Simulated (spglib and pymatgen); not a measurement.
Space group Cc (No. 9); a = 13.008 Å, b = 7.685 Å, c = 12.947 Å, α = 90.00°, β = 109.41°, γ = 90.00°

| atom | site | symmetry | x | y | z |
|---|---|---|---|---|---|
| In | 4a | 1 | 0.0907 | 0.5923 | 0.4357 |
| In | 4a | 1 | 0.2695 | 0.5643 | 0.2379 |
| Ag | 4a | 1 | 0.1091 | 0.0920 | 0.2446 |
| Ag | 4a | 1 | 0.4065 | 0.2085 | 0.0812 |
| Ge | 4a | 1 | 0.3368 | 0.2662 | 0.4947 |
| Se | 4a | 1 | 0.1447 | 0.2546 | 0.4465 |
| Se | 4a | 1 | 0.0973 | 0.7405 | 0.2518 |
| Se | 4a | 1 | 0.4127 | 0.5126 | 0.4380 |
| Se | 4a | 1 | 0.4128 | 0.2384 | 0.6875 |
| Se | 4a | 1 | 0.2171 | 0.2698 | 0.1243 |
| Se | 4a | 1 | 0.3849 | 0.0146 | 0.4130 |

### Question
Compute the powder pattern for Cu Kα radiation (λ = 1.54184 Å).

### Answer
Simulated powder pattern, Cu Kα, λ = 1.54184 Å (kinematic, ideal powder, no thermal factors, no anomalous dispersion; the 30 strongest lines at most, above 1 %, up to 2θ = 90°):

| 2θ (°) | d (Å) | I/Imax (%) | hkl |
|---|---|---|---|
| 13.60 | 6.513 | 27 | (110) |
| 18.08 | 4.907 | 23 | (-1 1 2) |
| 21.64 | 4.107 | 25 | (112) |
| 23.56 | 3.776 | 20 | (-3 1 1) |
| 23.64 | 3.763 | 22 | (-1 1 3) |
| 23.73 | 3.749 | 45 | (202) |
| 24.28 | 3.665 | 56 | (021) |
| 24.69 | 3.605 | 80 | (-3 1 2) |
| 27.43 | 3.252 | 59 | (022) |
| 27.82 | 3.207 | 67 | (113) |
| 27.88 | 3.200 | 51 | (-4 0 2) |
| 28.70 | 3.110 | 100 | (-2 2 2) |
| 29.11 | 3.067 | 53 | (400) |
| 29.26 | 3.053 | 48 | (004) |
| 30.06 | 2.973 | 31 | (-1 1 4) |
| 32.03 | 2.795 | 20 | (-2 2 3) |
| 32.30 | 2.772 | 38 | (312) |
| 40.92 | 2.205 | 27 | (-3 3 1) |
| 40.97 | 2.203 | 32 | (-1 3 3) |
| 41.57 | 2.172 | 24 | (511) |
| 41.73 | 2.165 | 26 | (115) |
| 43.66 | 2.073 | 51 | (-3 3 3) |
| 43.93 | 2.061 | 21 | (025) |
| 44.30 | 2.045 | 23 | (600) |
| 44.36 | 2.042 | 22 | (-5 1 5) |
| 44.38 | 2.041 | 22 | (-6 0 4) |
| 44.52 | 2.035 | 25 | (006) |
| 48.19 | 1.888 | 28 | (-6 2 2) |
| 48.38 | 1.881 | 27 | (-2 2 6) |
| 51.06 | 1.789 | 26 | (333) |

Structure: Materials Project mp-505607, relaxed with DFT. Analysis: spglib and pymatgen, 0.01 Å.
